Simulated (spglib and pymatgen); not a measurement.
## NdAlRh: one structure

```
CELL_PARAMETERS angstrom
      7.01753     0.00000     0.00000
      0.00000     4.26336     0.00000
      0.00000     0.00000     8.12332
ATOMIC_POSITIONS crystal
  Nd 0.53746 0.25000 0.81890
  Nd 0.46254 0.75000 0.18110
  Nd 0.96254 0.75000 0.31890
  Nd 0.03746 0.25000 0.68110
  Al 0.63266 0.25000 0.44063
  Al 0.36734 0.75000 0.55937
  Al 0.86734 0.75000 0.94063
  Al 0.13266 0.25000 0.05937
  Rh 0.77176 0.25000 0.11616
  Rh 0.22824 0.75000 0.88384
  Rh 0.72824 0.75000 0.61616
  Rh 0.27176 0.25000 0.38384
```

Q: Give the reciprocal lattice vectors (with 2π) and the volume of the Brillouin zone.

A: rows in 1/Å:
```
0.8954  0.0000  0.0000
0.0000  1.4738  0.0000
0.0000  0.0000  0.7735
```

Zone volume 1.021 Å⁻³.

Q: How many irreducible k-points remain of a Γ-centred 6×10×6 mesh, with time reversal?

A: 96 of 360.

Coordinates from mp-1209843 of the Materials Project (computed, not measured). Analysis: spglib and pymatgen, 0.01 Å.
